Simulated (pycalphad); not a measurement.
Source of the numbers: pycalphad with the COST 507 light-alloy database (1999); pressure 1 atm. The database dates from 1999; later assessments differ in places, in temperatures and in the compounds included. Diffusion is slow at the low end, where real alloys seldom reach equilibrium.

Molar enthalpy of Mn-31.7Ti (at.%) in equilibrium (SER reference):

```
T (°C)  H (kJ/mol)            phases
------  ----------  ----------------
1877         81.65            liquid
1777         76.91            liquid
1677         72.16            liquid
1577         67.42            liquid
1477         62.70            liquid
1377         58.03            liquid
1327         55.72            liquid
1277         37.62         LAVES_C14
1227         35.25         LAVES_C14
1177         32.92         LAVES_C14
1077         28.40         LAVES_C14
977          24.08         LAVES_C14
877          19.91         LAVES_C14
777          16.01         LAVES_C14
677          12.30         LAVES_C14
577           8.76         LAVES_C14
477           5.33  LAVES_C14 + α-Mn
377           2.00  LAVES_C14 + α-Mn
277          -1.17  LAVES_C14 + α-Mn
```

Cooling from 1327 °C to 1277 °C, across the freezing range, releases 18.1 kJ/mol, or 343 J/g. The slope is 46 J/(mol K) in the liquid and 48 J/(mol K) just below the solidus, where it includes any heat of precipitation. Liquidus 1322 °C, solidus 1287 °C. Changes were sought between steps of 50 K, so a narrower field can be missed.

Database names, with the compositions (at.%) that they take in these runs: LAVES_C14: Mn 67 Ti 32.
